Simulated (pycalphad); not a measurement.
An equivalent pycalphad script:

```python
from pycalphad import Database, equilibrium, calculate, variables as v
import numpy as np
db = Database('COST507.tdb')
comps = ['ZN', 'SN', 'VA']
phases = ['BCT_A5', 'HCP_ZN', 'LIQUID']
eq = equilibrium(db, comps, phases, {v.X('SN'): 0.29, v.T: np.arange(900, 299, -25), v.P: 101325, v.N: 1}, output=['HM', 'SM'])
```

All values are pycalphad results on the COST 507 light-alloy database (1999) (1 atm), not direct measurements. These are 1990s assessments: newer ones move some temperatures and phases. Phase fractions are per mole of atoms.

Results at three of the temperatures:

```
T = 650.00 K, P = 101325 Pa, N = 1 mol of atoms
G = -34831 J/mol, H = 20253 J/mol, S = 84.74 J/(mol K)  (SER reference)
chemical potentials (J/mol): Zn -31310, Sn -43450
phase             fraction      x(Zn)      x(Sn)
LIQUID              1.0000     0.7100     0.2900
```

```
T = 600.00 K, P = 101325 Pa, N = 1 mol of atoms
G = -30847 J/mol, H = 14020 J/mol, S = 74.78 J/(mol K)  (SER reference)
chemical potentials (J/mol): Zn -28072, Sn -37641
phase             fraction      x(Zn)      x(Sn)
LIQUID              0.5422     0.4666     0.5334
HCP_ZN              0.4578     0.9982     0.0018
```

```
T = 400.00 K, P = 101325 Pa, N = 1 mol of atoms
G = -18175 J/mol, H = 2704 J/mol, S = 52.20 J/(mol K)  (SER reference)
chemical potentials (J/mol): Zn -17055, Sn -20916
phase             fraction      x(Zn)      x(Sn)
HCP_ZN              0.7090     0.9999   8.61e-05
BCT_A5              0.2910     0.0038     0.9962
```

Changes of the phase set, refined by bisection:

```tsv
T (°C)	phases above	phases below
365.7	LIQUID	HCP_ZN + LIQUID
198.6	HCP_ZN + LIQUID	BCT_A5 + HCP_ZN
```

HCP_ZN is hcp (Zn); BCT_A5 is bct (Sn).
